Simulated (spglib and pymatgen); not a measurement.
Space group P4/mbm (No. 127); a = 8.7622 Å, b = 8.7622 Å, c = 11.4925 Å, α = 90.00°, β = 90.00°, γ = 90.00°

| atom | site | symmetry | x | y | z |
|---|---|---|---|---|---|
| Ba | 4g | m.2m | 0.1574 | 0.3426 | 0.0000 |
| Ba | 4e | 4.. | 0.0000 | 0.0000 | 0.2848 |
| In | 4f | 2.mm | 0.0000 | 0.5000 | 0.3453 |
| Te | 4h | m.2m | 0.1800 | 0.3200 | 0.5000 |
| Se | 8k | ..m | 0.3415 | 0.1585 | 0.1982 |
| Se | 2a | 4/m.. | 0.0000 | 0.0000 | 0.0000 |

The cell is strained by +3 % along [100]; perpendicular directions and fractional coordinates are kept.

### Question
Which space group has the crystal after this change?

### Answer
Orthorhombic, point group mmm (order 8, from 16), Pearson symbol oP26. Sites in one of the equivalent settings:

Space group Pbam (No. 55); a = 8.762 Å, b = 9.025 Å, c = 11.492 Å, α = β = γ = 90.00°

| atom | site | symmetry | x | y | z |
|---|---|---|---|---|---|
| Ba | 4g | ..m | 0.3426 | 0.1574 | 0.0000 |
| Ba | 4e | ..2 | 0.0000 | 0.0000 | 0.2848 |
| In | 4f | ..2 | 0.0000 | 0.5000 | 0.3453 |
| Te | 4h | ..m | 0.3200 | 0.1800 | 0.5000 |
| Se | 8i | 1 | 0.1585 | 0.3415 | 0.1982 |
| Se | 2a | ..2/m | 0.0000 | 0.0000 | 0.0000 |

The structure is the DFT-relaxed one (GGA, GGA+U or r2SCAN) of Materials Project entry mp-1193105. Worked out with spglib and pymatgen to 0.01 Å.
